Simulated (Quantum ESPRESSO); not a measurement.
# An isovalent swap in RbCl: field gradients

Host, cell and atoms relaxed with PBE and no dispersion term (field gradients by the PAW reconstruction of the field gradient on a scalar-relativistic PBE ground state (a modified build of Quantum ESPRESSO, JTH datasets), 25 Ha, k-mesh 4×4×4 through Γ):

```
site                   site symmetry  Vzz (10²¹ V/m²)  η_Q  ∣C_Q∣ (MHz)
---------------------  -------------  ---------------  ---  -----------
Rb (atoms 1, 3, 5, 7)           m-3m                0    –     0 (⁸⁵Rb)
Cl (atoms 2, 4, 6, 8)           m-3m                0    –     0 (³⁵Cl)
```

Its cell: a = 6.707 Å, b = 6.707 Å, c = 6.707 Å, α = 90.00°, β = 90.00°, γ = 90.00°.

Changed cell (atom 1 is the new one; 25 Ha, k-mesh 4×4×4 through Γ):

```yaml
crystal:
  lattice:
    - [6.63932, 0.00000, 0.00000]
    - [0.00000, 6.63932, 0.00000]
    - [0.00000, 0.00000, 6.63932]
  atoms:
    - { symbol: K, position: [0.00000, 0.00000, 0.00000] }
    - { symbol: Cl, position: [0.50000, 0.00000, 0.00000] }
    - { symbol: Rb, position: [0.00000, 0.50000, 0.50000] }
    - { symbol: Cl, position: [0.50000, 0.50000, 0.50000] }
    - { symbol: Rb, position: [0.50000, 0.00000, 0.50000] }
    - { symbol: Cl, position: [0.00000, 0.00000, 0.50000] }
    - { symbol: Rb, position: [0.50000, 0.50000, 0.00000] }
    - { symbol: Cl, position: [0.00000, 0.50000, 0.00000] }
```
The cell was made here from a computed Materials Project entry: one of 4 Rb replaced by K, cell and atoms relaxed (PBE without dispersion, pw.x of Quantum ESPRESSO, symmetry kept). The parent is RbCl in Fm-3m. The swapped cell is a model, not a known phase. Stability against distortions was not tested.

Quadrupole moments taken as inputs (sizes, barn, from the tables of PySCF and pymatgen): ⁸⁵Rb 0.276, ³⁵Cl 0.0817, ³⁹K 0.0585.

Convention: |Vzz| is the largest principal value, η_Q = (Vxx − Vyy)/Vzz, |C_Q| = |eQVzz/h|. Cores are frozen. Against all-electron runs on small test molecules, this scheme's |Vzz| missed by −3 to −9 % on Cl. Static lattice: thermal averaging is not included.

Task: What do the sites of the changed cell show?

Result: 
| site | distance to atom 1 (Å) | Vzz (10²¹ V/m²) | η_Q | ∣C_Q∣ (MHz) |
|---|---|---|---|---|
| K (atom 1) | – | 0 | – | 0 |
| Cl1 (atoms 2, 6, 8) | 3.32 | 1.02 | 0.00 | 2.02 |
| Rb (atoms 3, 5, 7) | 4.69 | under 0.2 | – | under 1.3 |
| Cl2 (atom 4) | 5.75 | 0 | – | 0 |
The swap repeats in every cell, so this is an ordered compound and not a dilute impurity.
